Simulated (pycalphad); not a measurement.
All values are pycalphad results on the COST 507 light-alloy database (1999) (1 atm), not direct measurements. The database dates from 1999; later assessments differ in places, in temperatures and in the compounds included.

Molar enthalpy of Sn-1.62Zn (at.%) in equilibrium (SER reference):

| T (K) | H (kJ/mol) | phases |
|---|---|---|
| 650 | 17.34 | liquid |
| 630 | 16.77 | liquid |
| 610 | 16.20 | liquid |
| 590 | 15.63 | liquid |
| 570 | 15.05 | liquid |
| 550 | 14.47 | liquid |
| 530 | 13.89 | liquid |
| 520 | 13.60 | liquid |
| 510 | 13.30 | liquid |
| 490 | 7.45 | bct (Sn) + liquid |
| 470 | 4.95 | bct (Sn) + hcp (Zn) |
| 460 | 4.65 | bct (Sn) + hcp (Zn) |
| 450 | 4.35 | bct (Sn) + hcp (Zn) |
| 430 | 3.75 | bct (Sn) + hcp (Zn) |
| 410 | 3.16 | bct (Sn) + hcp (Zn) |
| 390 | 2.58 | bct (Sn) + hcp (Zn) |
| 370 | 2.01 | bct (Sn) + hcp (Zn) |
| 350 | 1.44 | bct (Sn) + hcp (Zn) |
| 330 | 0.89 | bct (Sn) + hcp (Zn) |
| 310 | 0.34 | bct (Sn) + hcp (Zn) |

Cooling from 510 K to 470 K, across the freezing range, releases 8.4 kJ/mol, or 70.9 J/g. The slope is 29 J/(mol K) in the liquid and 30 J/(mol K) just below the solidus, where it includes any heat of precipitation. Liquidus 500 K, solidus 472 K. Changes were sought between steps of 10 K, so a narrower field can be missed.
